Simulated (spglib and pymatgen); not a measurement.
The cell below is in an arbitrary setting: basis, origin, orientation and order of atoms are not standard.

```
CELL_PARAMETERS angstrom
     11.70193     0.00000     0.00000
      5.85096     5.85096   -15.52174
      5.85096     5.85096    -5.17392
ATOMIC_POSITIONS crystal
  Cl 0.34912 0.35358 0.32218
  Cl 0.23376 0.38832 0.70772
  Cl 0.73376 0.64856 0.44748
  Cl 0.94128 0.54395 0.73517
  Cl 0.84912 0.10358 0.57218
  Cl 0.65360 0.70179 0.76165
  Cl 0.15404 0.44324 0.04296
  Cl 0.44128 0.30985 0.96927
  Cl 0.54420 0.25368 0.61164
  Cl 0.65404 0.20348 0.28272
  Cl 0.15360 0.96769 0.49575
  Cl 0.54464 0.75537 0.13271
  Cl 0.25696 0.91321 0.15919
  Cl 0.96448 0.06884 0.18664
  Cl 0.04464 0.48947 0.39861
  Cl 0.04420 0.01392 0.85140
  Cl 0.75696 0.14731 0.92509
  Cl 0.46448 0.80860 0.44688
  Cs 0.34912 0.85358 0.82218
  Cs 0.84912 0.60358 0.07218
  Mn 0.15890 0.20299 0.26381
  Mn 0.24830 0.14321 0.94315
  Mn 0.44994 0.55381 0.71135
  Mn 0.94994 0.31395 0.95121
  Mn 0.74830 0.90335 0.18301
  Mn 0.03934 0.25417 0.63055
  Mn 0.65890 0.46313 0.00367
  Mn 0.53934 0.99403 0.89069
```

### Question
Find the space group, the conventional cell and the occupied Wyckoff positions.

### Answer
Tetragonal, point group 4/m, Pearson symbol tI56; the primitive cell holds 28 atoms. Sites, in one of the equivalent choices of origin:

Space group I4₁/a, origin choice 1 (No. 88); a = 11.7019 Å, b = 11.7019 Å, c = 10.3478 Å, α = 90.00°, β = 90.00°, γ = 90.00°

```
atom  site  symmetry       x       y       z
----  ----  --------  ------  ------  ------
Cs      4b      -4..  0.0000  0.0000  0.5000
Mn     16f         1  0.2053  0.3955  0.2449
Cl     16f         1  0.1983  0.3938  0.0079
Cl     16f         1  0.0948  0.2101  0.2449
Cl      4a      -4..  0.0000  0.0000  0.0000
```

The structure is the DFT-relaxed one (GGA, GGA+U or r2SCAN) of Materials Project entry mp-567499. By spglib and pymatgen, symprec 0.01 Å.
